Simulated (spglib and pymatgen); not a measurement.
Space group C2/m (No. 12); a = 20.5184 Å, b = 4.0901 Å, c = 7.3592 Å, α = γ = 90.00°, β = 99.06°

| atom | site | symmetry | x | y | z |
|---|---|---|---|---|---|
| Zr | 4i | m | 0.1465 | 0.0000 | 0.0519 |
| Cu | 4i | m | 0.0494 | 0.5000 | 0.1489 |
| Cu | 4i | m | 0.2140 | 0.0000 | 0.4237 |
| Te | 4i | m | 0.4209 | 0.0000 | 0.1784 |
| Te | 4i | m | 0.2500 | 0.5000 | 0.2216 |
| Te | 4i | m | 0.0852 | 0.0000 | 0.3603 |

Problem. Which reflections appear in the electron diffraction pattern down [001]?

Solution. one of each Friedel pair, out to 0.69 1/Å (kinematic intensities, thin crystal, no double diffraction; above 0.5 % of the strongest):

```
hkl      g (1/Å)   d (Å)  I (%)
-------  -------  ------  -----
200        0.099  10.131    1.5
400        0.197   5.066    1.1
310        0.286   3.499     23
3 -1 0     0.286   3.499     23
600        0.296   3.377     61
710        0.423   2.363    2.7
7 -1 0     0.423   2.363    2.7
020        0.489   2.045    100
10 0 0     0.494   2.026    5.3
910        0.507   1.972    4.0
9 -1 0     0.507   1.972    4.0
620        0.572   1.749     22
6 -2 0     0.572   1.749     22
12 0 0     0.592   1.689     11
13 1 0     0.687   1.456    1.9
13 -1 0    0.687   1.456    1.9
```

Coordinates from mp-30019 of the Materials Project (computed, not measured). Analysis: spglib and pymatgen, 0.01 Å.
